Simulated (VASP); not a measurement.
# ScAgTe2 with rev-vdW-DF2: from relaxation to properties, part 2 of 4

Aim: relax ScAgTe2, then compute properties on the relaxed cell. The cell is invented: it takes the structure of a Materials Project entry for LuAgTe2 (space group 156 there), with some of its atoms replaced by other elements, volume scaled by an estimate. It may not be a known or stable phase.

VASP 6.6.1, plane waves and PAW; the level of theory is named at each step.

So far, gap on the k-mesh (eV): step 2 (rough relaxation of the start cell) 0.560.

### Step 3. Relaxing cell and atoms (rev-vdW-DF2)

Level of this step: rev-vdW-DF2; plane waves and PAW (Te, Ag, Sc_sv); invented cell (VASP).

Properties are meant for the cell that this level of theory prefers, so cell and atoms are relaxed first (ISIF = 3) until forces and stress are small; EDIFFG sets the threshold.

Contents of INCAR:

```
SYSTEM = ScAgTe2
PREC = Accurate
ENCUT = 400
EDIFF = 1E-06
NELM = 100
ISMEAR = 0
SIGMA = 0.05
LREAL = .FALSE.
ALGO = Normal
GGA = MK
AGGAC = 0
LUSE_VDW = .TRUE.
PARAM1 = 0.1234
PARAM2 = 0.711357
ZAB_VDW = -1.8867
LASPH = .TRUE.
NBANDS = 23
LORBIT = 11
LWAVE = .FALSE.
LCHARG = .FALSE.
KPAR = 2
IBRION = 2
NSW = 60
ISIF = 3
EDIFFG = -0.01
```

Contents of POSCAR:

```
ScAgTe2
1.0
    4.2788287975      0.0000000000      0.0000000000
   -2.1394143987      3.7055745894      0.0000000000
    0.0000000000      0.0000000000      7.3020762588
Te Ag Sc
2 1 1
Direct
    0.6666666700      0.3333333300      0.8180256039
    0.3333333300      0.6666666700      0.3779731827
    0.3333333300      0.6666666700      0.0075099512
    0.0000000000      0.0000000000      0.5888922522
```

Contents of KPOINTS:

```
Automatic mesh
0
Gamma
6 6 3
0 0 0
```

The projector-augmented-wave data sets are Te, Ag and Sc_sv (PBE family, release 64).

Launch:

```
mpirun -np 2 vasp_std
```

The program printed:

```text
[banner, memory and clock lines left out]
running    2 mpi-ranks, on    1 nodes
 distrk:  each k-point on    1 cores,    2 groups
 distr:  one band on    1 cores,    1 groups

 POSCAR found type information on POSCAR TeAgSc
 POSCAR found :  3 types and       4 ions
 [... a notice as in an earlier step ...]

 [... a notice as in an earlier step ...]

 LDA part: xc-table for (Slater+PW92), standard interpolation
 POSCAR, INCAR and KPOINTS ok, starting setup
 FFT: planning ... GRIDC
 FFT: planning ... GRID_SOFT
 FFT: planning ... GRID
 WAVECAR not read
 entering main loop
       N       E                     dE             d eps       ncg     rms          rms(c)
DAV:   1     0.282006537857E+03    0.28201E+03   -0.13100E+04   814   0.108E+03
DAV:   2     0.122364338462E+02   -0.26977E+03   -0.26035E+03   822   0.344E+02
DAV:   3    -0.110328776056E+02   -0.23269E+02   -0.22525E+02  1125   0.934E+01
DAV:   4    -0.118789662187E+02   -0.84609E+00   -0.84328E+00  1050   0.191E+01
DAV:   5    -0.119095439812E+02   -0.30578E-01   -0.30564E-01  1083   0.340E+00    0.888E+00
DAV:   6    -0.992503264908E+01    0.19845E+01   -0.62290E+00  1325   0.251E+01    0.474E+00
DAV:   7    -0.992174856495E+01    0.32841E-02   -0.56995E-01   944   0.486E+00    0.304E+00
DAV:   8    -0.991207406865E+01    0.96745E-02   -0.70000E-02  1114   0.215E+00    0.104E+00
DAV:   9    -0.991214454346E+01   -0.70475E-04   -0.16256E-02  1144   0.140E+00    0.316E-01
DAV:  10    -0.991188576464E+01    0.25878E-03   -0.35318E-03  1232   0.660E-01    0.177E-01
DAV:  11    -0.991191142218E+01   -0.25658E-04   -0.26697E-04  1118   0.147E-01    0.113E-01
DAV:  12    -0.991194762469E+01   -0.36203E-04   -0.83766E-05  1048   0.639E-02    0.156E-02
DAV:  13    -0.991194625317E+01    0.13715E-05   -0.24029E-05  1129   0.452E-02    0.105E-02
DAV:  14    -0.991194647428E+01   -0.22110E-06   -0.13876E-06   625   0.105E-02
   1 F= -.99119465E+01 E0= -.99119465E+01  d E =-.991195E+01
 curvature:   0.00 expect dE= 0.000E+00 dE for cont linesearch  0.000E+00
 trial: gam= 0.00000 g(F)=  0.207E-03 g(S)=  0.155E-02 ort = 0.000E+00 (trialstep = 0.100E+01)
 search vector abs. value=  0.175E-02
 bond charge predicted
       N       E                     dE             d eps       ncg     rms          rms(c)
DAV:   1    -0.991856345578E+01   -0.66172E-02   -0.22888E-01  1004   0.638E+00    0.519E-01
DAV:   2    -0.991406381495E+01    0.44996E-02   -0.19889E-02   916   0.160E+00    0.212E-01
DAV:   3    -0.991338351260E+01    0.68030E-03   -0.21654E-03  1009   0.330E-01    0.128E-01
DAV:   4    -0.991318174041E+01    0.20177E-03   -0.54359E-04  1202   0.267E-01    0.385E-02
DAV:   5    -0.991315999644E+01    0.21744E-04   -0.12904E-04   998   0.113E-01    0.252E-02
DAV:   6    -0.991315943791E+01    0.55853E-06   -0.12174E-05  1021   0.282E-02    0.180E-02
DAV:   7    -0.991316007733E+01   -0.63942E-06   -0.40155E-06   838   0.164E-02
   2 F= -.99131601E+01 E0= -.99131601E+01  d E =-.121360E-02
[... from here on, the cycles between the ionic steps are left out ...]
   3 F= -.99133466E+01 E0= -.99133466E+01  d E =-.140011E-02
   4 F= -.99140119E+01 E0= -.99140119E+01  d E =-.665310E-03
   5 F= -.99140773E+01 E0= -.99140773E+01  d E =-.730755E-03
   6 F= -.99145443E+01 E0= -.99145443E+01  d E =-.466936E-03
   7 F= -.99146613E+01 E0= -.99146613E+01  d E =-.583969E-03
   8 F= -.99146660E+01 E0= -.99146660E+01  d E =-.588624E-03
   9 F= -.99148148E+01 E0= -.99148148E+01  d E =-.148879E-03
  10 F= -.99148494E+01 E0= -.99148494E+01  d E =-.183389E-03
 curvature:  -1.53 expect dE=-0.243E-03 dE for cont linesearch -0.826E-07
 trial: gam= 0.97885 g(F)=  0.439E-05 g(S)=  0.155E-03 ort =-0.349E-05 (trialstep = 0.877E+00)
 search vector abs. value=  0.367E-03
 bond charge predicted
       N       E                     dE             d eps       ncg     rms          rms(c)
DAV:   1    -0.991548312035E+01   -0.63353E-03   -0.38905E-02   908   0.200E+00    0.171E-01
DAV:   2    -0.991502265941E+01    0.46046E-03   -0.31103E-03  1006   0.612E-01    0.684E-02
DAV:   3    -0.991496509844E+01    0.57561E-04   -0.21294E-04  1163   0.125E-01    0.471E-02
DAV:   4    -0.991494014300E+01    0.24955E-04   -0.41772E-05  1257   0.743E-02    0.200E-02
DAV:   5    -0.991493477059E+01    0.53724E-05   -0.19892E-05   895   0.282E-02    0.925E-03
DAV:   6    -0.991493442329E+01    0.34730E-06   -0.76453E-07   419   0.984E-03
  11 F= -.99149344E+01 E0= -.99149344E+01  d E =-.850698E-04
 trial-energy change:   -0.000085  1 .order   -0.000083   -0.000137   -0.000030
 step:   1.1228(harm=  1.1228)  dis= 0.00214  next Energy=    -9.914937 (dE=-0.874E-04)
 reached required accuracy - stopping structural energy minimisation
```

Run time: 5.3 min. Hardware: 2 MPI ranks of Intel Xeon Platinum 8488C (Sapphire Rapids), shared host; peak memory 0.85 GiB; 10 min of CPU time.

Parts of OUTCAR (step 3):

```text
  LATTYP: Found a hexagonal cell.
 ALAT       =     4.2788287975
 C/A-ratio  =     1.7065595761

The static configuration has the point symmetry C_3v.

 Found     17 irreducible k-points:

   k-points           NKPTS =     17   k-points in BZ     NKDIM =     17   number of bands    NBANDS=     23

   dimension x,y,z NGX =    28 NGY =   28 NGZ =   48
   dimension x,y,z NGXF=    56 NGYF=   56 NGZF=   96

   ENCUT  =  400.0 eV  29.40 Ry    5.42 a.u.   6.98  6.98 11.91*2*pi/ulx,y,z

   NELECT =      34.0000    total number of electrons

 E-fermi :   5.3294

 k-point     1 :       0.0000    0.0000    0.0000
  band No.  band energies     occupation
    ...
     13       3.1258      2.00000
     14       3.1258      2.00000
     15       4.6931      2.00000
     16       5.1086      2.00000
     17       5.1086      2.00000
     18       5.9583      0.00000
     19       5.9959      0.00000
     20       5.9959      0.00000
     21       7.0189      0.00000
     22       7.8515      0.00000
    ...

 k-point     2 :       0.1667    0.0000    0.0000
  band No.  band energies     occupation
    ...
     13       2.4968      2.00000
     14       3.1503      2.00000
     15       3.6757      2.00000
     16       4.5276      2.00000
     17       4.8320      2.00000
     18       5.9351      0.00000
     19       6.1550      0.00000
     20       6.3994      0.00000
     21       7.2336      0.00000
     22       7.7944      0.00000
    ...

Total vdW correction in eV:      6.4580405

  Total        0.0113188      0.0113188      0.0251094      0.0000000     -0.0000000      0.0000000
  in kB        0.1572561      0.1572561      0.3488550      0.0000000     -0.0000000      0.0000000
  external PRESSURE =       0.2211224 kB  Pullay stress =       0.0000000 kB

  energy-cutoff  :      400.00
  volume of cell :      115.32
      direct lattice vectors                 reciprocal lattice vectors
     4.248342224 -0.000000000  0.000000000     0.235385933  0.135900127 -0.000000000
    -2.124171112  3.679172439 -0.000000000     0.000000000  0.271800253 -0.000000000
    -0.000000000  0.000000000  7.377898869    -0.000000000 -0.000000000  0.135539944

 POSITION                                       TOTAL-FORCE (eV/Angst)
 -----------------------------------------------------------------------------------
      2.12417      1.22639      6.03226         0.000000     -0.000000     -0.000090
     -0.00000      2.45278      2.78040         0.000000     -0.000000     -0.008409
     -0.00000      2.45278      0.07827        -0.000000      0.000000      0.005840
     -0.00000      0.00000      4.33322        -0.000000      0.000000      0.002659
 -----------------------------------------------------------------------------------
    total drift:                                0.000010     -0.000004      0.000223

  FREE ENERGIE OF THE ION-ELECTRON SYSTEM (eV)
  ---------------------------------------------------
  free  energy   TOTEN  =        -9.9149344233 eV

  energy  without entropy=       -9.9149344233  energy(sigma->0) =       -9.91493442

Total vdW correction in eV:      6.4580890

 total charge
# of ion       s       p       d       tot
------------------------------------------
    1        1.345   2.085   0.033   3.463
    2        1.347   2.091   0.024   3.462
    3        0.346   0.244   9.249   9.839
    4        2.183   6.122   0.988   9.293
--------------------------------------------------
tot          5.221  10.542  10.294  26.057

[... 2 parts as in an earlier step ...]

[... 7 further parts left out ...]
```

Step by step:

```tsv
step	energy less that of the first step (eV)	largest force (eV/Å)	pressure (GPa)	volume (Å³)
1	0.0000	0.0477	-0.13	115.78
2	-0.0012	0.0471	0.02	115.37
3	-0.0014	0.0742	0.19	115.06
4	-0.0021	0.0784	0.03	115.30
5	-0.0021	0.0810	-0.04	115.42
6	-0.0026	0.0410	-0.03	115.40
7	-0.0027	0.0344	-0.03	115.39
8	-0.0027	0.0377	-0.03	115.38
9	-0.0029	0.0196	0.03	115.27
10	-0.0029	0.0082	0.09	115.18
11	-0.0030	0.0084	0.02	115.32
```

```tsv
conventional cell, symmetrised	before	after	change
a (Å)	4.279	4.248	-0.7 %
b (Å)	4.279	4.248	-0.7 %
c (Å)	7.302	7.378	+1.0 %
volume (Å³/atom)	28.94	28.83	-0.4 %
```

The atoms that moved most (Å, as changes of fractional coordinates times the final cell):

```tsv
atom	dx	dy	dz	length
Ag3	0.000	0.000	0.023	0.023
Sc4	0.000	0.000	-0.012	0.012
Te2	0.000	0.000	-0.008	0.008
```

The relaxed structure:

```
Te Ag Sc
1.0
     4.24834    0.00000    0.00000
    -2.12417    3.67917    0.00000
     0.00000    0.00000    7.37790
Te Ag Sc
2 1 1
Direct
  0.66667 0.33333 0.81761
  0.33333 0.66667 0.37686
  0.33333 0.66667 0.01061
  0.00000 0.00000 0.58732
```

This step gave:

```
irreducible k-points            : 17
free energy (TOTEN)             : -9.915 eV
Fermi energy                    : 5.329 eV
pressure                        : 0.02211 GPa
conduction bottom at k          : 0.3333, 0, 0.3333
SCF cycles over all ionic steps : 66
gap on the k-mesh               : 0.5154 eV
least direct gap on the k-mesh  : 0.8497 eV
```

It ends with a largest force of 0.008 eV/Å and a pressure of 0.02 GPa.

### Step 4. Single point with fields (rev-vdW-DF2)

A single point on the relaxed cell gives a clean self-consistent state, with density, ELF and potential written out.

Edit INCAR of step 3 so:

```diff
@@ -19,7 +19,5 @@
 LWAVE = .FALSE.
-LCHARG = .FALSE.
-KPAR = 2
-IBRION = 2
-NSW = 60
-ISIF = 3
-EDIFFG = -0.01
+LCHARG = .TRUE.
+ISIF = 2
+LELF = .TRUE.
+LVHAR = .TRUE.
```

Contents of POSCAR:

```
ScAgTe2
1.0
    4.2483422242      0.0000000000      0.0000000000
   -2.1241711121      3.6791724392      0.0000000000
    0.0000000000      0.0000000000      7.3778988693
Te Ag Sc
2 1 1
Direct
    0.6666666700      0.3333333300      0.8176120679
    0.3333333300      0.6666666700      0.3768556269
    0.3333333300      0.6666666700      0.0106089183
    0.0000000000      0.0000000000      0.5873243768
```

KPOINTS is that of step 3.

Launch:

```
mpirun -np 2 vasp_std
```

The program printed:

```text
[banner, memory and clock lines left out]
running    2 mpi-ranks, on    1 nodes
 distrk:  each k-point on    2 cores,    1 groups
 distr:  one band on    1 cores,    2 groups

 POSCAR found type information on POSCAR TeAgSc
 POSCAR found :  3 types and       4 ions
 [... a notice as in an earlier step ...]

 [... a notice as in an earlier step ...]

 LDA part: xc-table for (Slater+PW92), standard interpolation
|                                                                             |
|           W    W    AA    RRRRR   N    N  II  N    N   GGGG   !!!           |
|           W    W   A  A   R    R  NN   N  II  NN   N  G    G  !!!           |
|           W    W  A    A  R    R  N N  N  II  N N  N  G       !!!           |
|           W WW W  AAAAAA  RRRRR   N  N N  II  N  N N  G  GGG   !            |
|           WW  WW  A    A  R   R   N   NN  II  N   NN  G    G                |
|           W    W  A    A  R    R  N    N  II  N    N   GGGG   !!!           |
|                                                                             |
|     The number of bands has been changed from the values supplied in        |
|     The orbitals not found in the WAVECAR file will be initialized with     |
|     random numbers, which is usually adequate. For correlated               |
|     calculations, however, you should redo the groundstate calculation.     |
|     I found NBANDS = 23. Now, NBANDS = 24.                                  |
|                                                                             |

 POSCAR, INCAR and KPOINTS ok, starting setup
 FFT: planning ... GRIDC
 FFT: planning ... GRID_SOFT
 FFT: planning ... GRID
 WAVECAR not read
 entering main loop
       N       E                     dE             d eps       ncg     rms          rms(c)
DAV:   1     0.271470257019E+03    0.27147E+03   -0.13054E+04   816   0.104E+03
DAV:   2     0.940269675338E+01   -0.26207E+03   -0.25166E+03   832   0.324E+02
DAV:   3    -0.112132439330E+02   -0.20616E+02   -0.19894E+02  1184   0.864E+01
DAV:   4    -0.118661720920E+02   -0.65293E+00   -0.65218E+00  1080   0.171E+01
DAV:   5    -0.118883074366E+02   -0.22135E-01   -0.22127E-01  1152   0.286E+00    0.889E+00
DAV:   6    -0.993368008329E+01    0.19546E+01   -0.54146E+00  1232   0.240E+01    0.462E+00
DAV:   7    -0.992442342053E+01    0.92567E-02   -0.52457E-01   976   0.465E+00    0.305E+00
DAV:   8    -0.991446584166E+01    0.99576E-02   -0.59042E-02  1192   0.178E+00    0.108E+00
DAV:   9    -0.991485863633E+01   -0.39279E-03   -0.11697E-02  1144   0.110E+00    0.308E-01
DAV:  10    -0.991469194235E+01    0.16669E-03   -0.26845E-03  1216   0.574E-01    0.185E-01
DAV:  11    -0.991472413834E+01   -0.32196E-04   -0.24910E-04  1160   0.137E-01    0.112E-01
DAV:  12    -0.991475701610E+01   -0.32878E-04   -0.64283E-05  1144   0.600E-02    0.159E-02
DAV:  13    -0.991475621344E+01    0.80266E-06   -0.21543E-05  1104   0.448E-02    0.981E-03
DAV:  14    -0.991475604452E+01    0.16892E-06   -0.13867E-06   712   0.135E-02
   1 F= -.99147560E+01 E0= -.99147560E+01  d E =-.795532E-12
```

Wall time 31 s (2 MPI ranks); peak memory 0.62 GiB.

From OUTCAR (step 4):

```text
  LATTYP: Found a hexagonal cell.
 ALAT       =     4.2483422242
 C/A-ratio  =     1.7366536121

The static configuration has the point symmetry C_3v.

 Found     17 irreducible k-points:

   k-points           NKPTS =     17   k-points in BZ     NKDIM =     17   number of bands    NBANDS=     24

   ENCUT  =  400.0 eV  29.40 Ry    5.42 a.u.   6.93  6.93 12.03*2*pi/ulx,y,z

   NELECT =      34.0000    total number of electrons

 E-fermi :   5.3336

 k-point     1 :       0.0000    0.0000    0.0000
  band No.  band energies     occupation
    ...
     13       3.1256      2.00000
     14       3.1256      2.00000
     15       4.6929      2.00000
     16       5.1084      2.00000
     17       5.1084      2.00000
     18       5.9581      0.00000
     19       5.9956      0.00000
     20       5.9956      0.00000
     21       7.0187      0.00000
     22       7.8512      0.00000
    ...

 k-point     2 :       0.1667    0.0000    0.0000
  band No.  band energies     occupation
    ...
     13       2.4966      2.00000
     14       3.1500      2.00000
     15       3.6755      2.00000
     16       4.5273      2.00000
     17       4.8318      2.00000
     18       5.9349      0.00000
     19       6.1548      0.00000
     20       6.3992      0.00000
     21       7.2334      0.00000
     22       7.7942      0.00000
    ...

Total vdW correction in eV:      6.4581121

  Total        0.0081642      0.0081642      0.0324974      0.0000000      0.0000000      0.0000000
  in kB        0.1134282      0.1134282      0.4514989      0.0000000      0.0000000      0.0000000
  external PRESSURE =       0.2261184 kB  Pullay stress =       0.0000000 kB

  energy-cutoff  :      400.00
  volume of cell :      115.32
      direct lattice vectors                 reciprocal lattice vectors
     4.248342224  0.000000000  0.000000000     0.235385933  0.135900127  0.000000000
    -2.124171112  3.679172439  0.000000000     0.000000000  0.271800253  0.000000000
     0.000000000  0.000000000  7.377898869     0.000000000  0.000000000  0.135539944

 POSITION                                       TOTAL-FORCE (eV/Angst)
 -----------------------------------------------------------------------------------
      2.12417      1.22639      6.03226        -0.000000      0.000000     -0.000156
     -0.00000      2.45278      2.78040        -0.000000      0.000000     -0.008506
     -0.00000      2.45278      0.07827         0.000000     -0.000000      0.006049
      0.00000      0.00000      4.33322         0.000000     -0.000000      0.002613
 -----------------------------------------------------------------------------------
    total drift:                                0.000010     -0.000004      0.000517

  FREE ENERGIE OF THE ION-ELECTRON SYSTEM (eV)
  ---------------------------------------------------
  free  energy   TOTEN  =        -9.9147560445 eV

  energy  without entropy=       -9.9147560445  energy(sigma->0) =       -9.91475604

Total vdW correction in eV:      6.4580921

 total charge
# of ion       s       p       d       tot
------------------------------------------
    1        1.345   2.085   0.033   3.464
    2        1.347   2.091   0.024   3.462
    3        0.346   0.244   9.249   9.839
    4        2.183   6.122   0.988   9.293
--------------------------------------------------
tot          5.221  10.542  10.294  26.057

[... 3 parts as in an earlier step ...]

[... 6 further parts left out ...]
```

This step gave:

- SCF cycles: 14
- bands: 24
- Fermi energy: 5.334 eV
- pressure: 0.02261 GPa

Valence electrons inside each PAW sphere by angular momentum. Sphere charges, by row:

```tsv
atom	s (e)	p (e)	d (e)	tot (e)
Te1	1.345	2.085	0.033	3.464
Te2	1.347	2.091	0.024	3.462
Ag3	0.346	0.244	9.249	9.839
Sc4	2.183	6.122	0.988	9.293
```

Electrostatic potential energy in the ac plane at fractional y = 0.667, with atoms of Te and Ag within 0.2 Å of it. With pseudopotentials it is smooth inside the atoms' cores, unlike the true potential.

Ten even steps from '_' (-80 eV) to '@' (4 eV), each cell a mean:
```
@@%%**--::::--**%%@@@@@@@@@@
@@@@##++====++%%@@@@@@@@@@@@
@@@@@@%%####%%@@@@@@@@@@@@@@
@@@@@@@@@@@@@@@@@@@@@@@@@@@@
@@@@@@@@@@@@@@@@@@@@@@@@@@@@
@@@@@@@@@@@@@@@@@@@@@@@@@@@@
@@@@@@@@@@@@@@@@@@@@@@@@@@@@
@@@@@@@@@@@@@@@@@@@@@@@@@@@@
@@@@@@@@@@@@@@@@@@@@@@@@@@@@
@@@@@@@@@@@@@@@@@@@@@@@@@@@@
@@@@@@@@@@@@@@@@@@@@@@@@@@@@
@@@@%%##****##@@@@@@@@@@@@@@
@@@@##==::::==##@@@@@@@@@@@@
@@%%==________==%%@@@@@@@@@@
@@%%--________--##@@@@@@@@@@
@@%%==________==%%@@@@@@@@@@
@@%%**::....::**%%@@@@@@@@@@
@@@@%%##++++##%%@@@@@@@@@@@@
@@@@@@@@%%%%@@@@@@@@@@@@@@@@
@@@@@@@@@@@@@@@@@@@@@@@@@@@@
@@@@@@%%####%%@@@@@@@@@@@@@@
@@@@##++====++%%@@@@@@@@@@@@
@@%%**--....--**%%@@@@@@@@@@
@@%%++::....::++%%@@@@@@@@@@
```
Columns run along a (4.2 Å; values clipped at the 3rd and 97th percentile), rows up along c (7.4 Å). Atoms in or near the plane, at fractional coordinates: Te at (0.33, 0.38), Ag at (0.33, 0.01).

ELF in the ac plane at fractional y = 0.667, with atoms of Te and Ag within 0.2 Å of it. It is the smooth field of the valence electrons, not physical close to the nuclei.

Ten even steps from '0' (0.00) to '9' (0.86), each cell a mean:
```
22210002223443
22221122235665
42222222247887
63212212368998
74211112478998
74210012478998
53100001367887
32100001234444
11112211111111
12455553210000
25778777520000
58999999851001
89998899973113
99987789995225
99985689995225
89987789985115
79998899974113
68999999852002
35677776531001
12333333210000
12222222210000
12321123211000
12200002211111
12200002211221
```
Columns run along a (4.2 Å), rows up along c (7.4 Å). Atoms in or near the plane, at fractional coordinates: Te at (0.33, 0.38), Ag at (0.33, 0.01).

Valence density in the ac plane at fractional y = 0.667, with atoms of Te and Ag within 0.2 Å of it. It is the smooth field of the valence electrons, not physical close to the nuclei.

Ten steps, logarithmic in the rise over the least value, from '0' (-0.3 e/Å³) to '9' (6.8 e/Å³), each cell a mean:
```
45689986544444
44577775444444
44455554444444
44444444444444
44443344444444
44333333444444
44333333444444
43333333344444
43333333344444
44444444444444
44444444444444
44555554444334
44555555444334
45543345544334
45540045544334
45543345544334
44555555443333
44555554443333
34445544433333
34445544433333
34456654433333
44578875443333
45689986543333
45799997544333
```
Columns run along a (4.2 Å), rows up along c (7.4 Å). Atoms in or near the plane, at fractional coordinates: Te at (0.33, 0.38), Ag at (0.33, 0.01).

In this run the pressure is 0.02 GPa, small enough to go on.

(Continued in part 3 of 4.)

[Lines on the potential files, build, host, timing and source positions are cut from VASP's logs without a mark.]

[Logs are printed without paths, hosts, clocks, repeated set-up lines and the standing remarks that a program may print on its own settings, such as how far it seeks lower states.]

[Hosts, paths, dates, database ids (printed as entryN), source tags and the programs' standing remarks are cut or masked in the printed files.]

[A measured line is paired with the nearest computed mode of its activity, which favours agreement.]

[In band tables of VASP the shares of atoms and orbitals are scaled to a sum of 1 inside the atoms' spheres.]
